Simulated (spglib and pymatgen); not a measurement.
Input:

```yaml
crystal:
  lattice:
    - [1.38392, 0.79901, 6.69861]
    - [-1.38392, 0.79901, 6.69861]
    - [0.00000, -1.59802, 6.69861]
  atoms:
    - { symbol: Re, position: [0.00000, 0.00000, 0.00000] }
    - { symbol: Re, position: [0.22217, 0.22217, 0.22217] }
    - { symbol: Re, position: [0.77783, 0.77783, 0.77783] }
```

Task: What is the symmetry of this crystal? Give space group, standard cell and sites.

Result: Trigonal, point group -3m, Pearson symbol hR3; the primitive cell holds 3 atoms. Sites, in one of the equivalent choices of origin:

Space group R-3m, hexagonal axes (No. 166); a = b = 2.768 Å, c = 20.096 Å, α = β = 90.00°, γ = 120.00°

| atom | site | symmetry | x | y | z |
|---|---|---|---|---|---|
| Re | 3a | -3m | 0.0000 | 0.0000 | 0.0000 |
| Re | 6c | 3m | 0.0000 | 0.0000 | 0.2222 |

Coordinates from mp-975065 of the Materials Project (computed, not measured). By spglib and pymatgen, symprec 0.01 Å.
